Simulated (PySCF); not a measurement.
Gas-phase reaction: 3 GeH4 + 6 C4H6 (butadiene) ⇌ 3 Ge(CH3)4 + 2 C6H6

Computed with PySCF (xtb for GFN2) and rigid-rotor harmonic-oscillator thermochemistry at 1 bar. † marks an energy on the PBE0/def2-TZVP geometry and frequencies; other levels use their own. All species are closed-shell singlets. Ge: all electrons, no relativistic terms. The harmonic model lacks anharmonicity and excited electronic states, which grow with temperature; levels with a mode under 35 cm⁻¹ are left out. Internal rotation in C4H6 (butadiene), Ge(CH3)4 is treated as a harmonic vibration of one conformer, which makes the entropy rough.

```json
[
 {"level": "GFN2-xTB", "ΔE electronic, kJ": "-914", "ΔH°(298 K), kJ": "-808", "ΔS°(298 K), J/K": "-616", "ΔG°(1200 K), kJ": "-91"},
 {"level": "HF/def2-TZVP†", "ΔE electronic, kJ": "-999", "ΔH°(298 K), kJ": "-903", "ΔS°(298 K), J/K": "-641", "ΔG°(1200 K), kJ": "-162"},
 {"level": "PBE/def2-SVP", "ΔE electronic, kJ": "-1149", "ΔH°(298 K), kJ": "-1050", "ΔS°(298 K), J/K": "-636", "ΔG°(1200 K), kJ": "-315"},
 {"level": "r2SCAN/def2-TZVP†", "ΔE electronic, kJ": "-1216", "ΔH°(298 K), kJ": "-1120", "ΔS°(298 K), J/K": "-641", "ΔG°(1200 K), kJ": "-380"},
 {"level": "ωB97M-V/def2-TZVP†", "ΔE electronic, kJ": "-1221", "ΔH°(298 K), kJ": "-1125", "ΔS°(298 K), J/K": "-641", "ΔG°(1200 K), kJ": "-384"},
 {"level": "ωB97X-V/def2-TZVP†", "ΔE electronic, kJ": "-1255", "ΔH°(298 K), kJ": "-1159", "ΔS°(298 K), J/K": "-641", "ΔG°(1200 K), kJ": "-418"}
]
```
ΔH° is lowest at ωB97X-V/def2-TZVP† and highest at GFN2-xTB. No reference value is set beside these.
